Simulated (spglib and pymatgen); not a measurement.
**Pr$_{5}$Sn$_{3}$: a form to analyse**

Given:

```
Pr5Sn3
1.0
   -6.31781     6.31781     3.19701
    6.31781    -6.31781     3.19701
    6.31781     6.31781    -3.19701
Pr Sn
10 6
Direct
  0.78437   0.91736   0.70173
  0.21563   0.08264   0.29827
  0.91736   0.21563   0.13299
  0.08264   0.78437   0.86701
  0.71563   0.41736   0.13299
  0.28437   0.58264   0.86701
  0.58264   0.71563   0.29827
  0.41736   0.28437   0.70173
  0.25000   0.75000   0.50000
  0.75000   0.25000   0.50000
  0.65993   0.15993   0.81986
  0.34007   0.84007   0.18014
  0.15993   0.34007   0.50000
  0.84007   0.65993   0.50000
  0.25000   0.25000   0.00000
  0.75000   0.75000   0.00000
```

Q: Find the space group, the conventional cell and the occupied Wyckoff positions.

A: Tetragonal, point group 4/mmm, Pearson symbol tI32; the primitive cell holds 16 atoms. Sites, in one of the equivalent choices of origin:

Space group I4/mcm (No. 140); a = b = 12.636 Å, c = 6.394 Å, α = β = γ = 90.00°

```tsv
atom	site	symmetry	x	y	z
Pr	16k	m..	0.2156	0.0826	0.0000
Pr	4b	-42m	0.0000	0.5000	0.2500
Sn	8h	m.2m	0.1599	0.3401	0.0000
Sn	4a	422	0.0000	0.0000	0.2500
```

The structure is the DFT-relaxed one (GGA, GGA+U or r2SCAN) of Materials Project entry mp-570696. (spglib and pymatgen; tolerance 0.01 Å.)
